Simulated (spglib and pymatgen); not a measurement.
This cell was written in a non-standard basis with a shifted origin.

```yaml
crystal:
  lattice:
    - [10.43528, -3.18947, 0.21315]
    - [0.29728, -2.97991, -3.82297]
    - [5.63138, 3.69780, 3.72442]
  atoms:
    - { symbol: B, position: [0.92330, 0.39518, 0.65838] }
    - { symbol: B, position: [0.91016, 0.40832, 0.16495] }
    - { symbol: Lu, position: [0.41673, 0.90175, 0.41166] }
    - { symbol: O, position: [0.63300, 0.95378, 0.72314] }
    - { symbol: O, position: [0.62953, 0.25987, 0.24204] }
    - { symbol: O, position: [0.93216, 0.08369, 0.63678] }
    - { symbol: O, position: [0.20393, 0.54363, 0.58129] }
    - { symbol: O, position: [0.20046, 0.84972, 0.10019] }
    - { symbol: O, position: [0.90130, 0.71981, 0.18655] }
    - { symbol: Sc, position: [0.41673, 0.90175, 0.91166] }
```

What is the symmetry of this crystal? Give space group, standard cell and sites.

Trigonal, point group -3, Pearson symbol hR10; the primitive cell holds 10 atoms. Sites, in one of the equivalent choices of origin:

Space group R-3, hexagonal axes (No. 148); a = b = 4.856 Å, c = 15.821 Å, α = β = 90.00°, γ = 120.00°

```csv
atom,site,symmetry,x,y,z
Lu,3b,-3.,0.0000,0.0000,0.5000
Sc,3a,-3.,0.0000,0.0000,0.0000
B,6c,3.,0.0000,0.0000,0.2533
O,18f,1,0.2912,0.0114,0.2520
```

Structure: Materials Project mp-1222283, relaxed with DFT. (spglib and pymatgen; tolerance 0.01 Å.)
